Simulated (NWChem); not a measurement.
|  | SMILES | formula | geometry optimised at |
|---|---|---|---|
| A | [OH][V]([F])([F])=[S] | VHSOF2 | PBE0/def2-SVP |
| B | [SH][SnH]([SH])[SH] | SnH4S3 | PBE0/def2-SVP |
| C | [O](C)[AlH][F] | CH4AlFO | PBE0/def2-SVP |
| D | [AlH]([Cl])[CH]=C | C2H4AlCl | PBE0/def2-SVP |

**Question.** Rank by dipole moment, lowest first, as NWChem gives it at TPSS/def2-SVP; def2 core potentials past Kr. Flexible species stand in one conformer each, which need not be the lowest.

**Answer.** B (0.56 D), C (1.31 D), D (1.77 D), A (2.38 D)
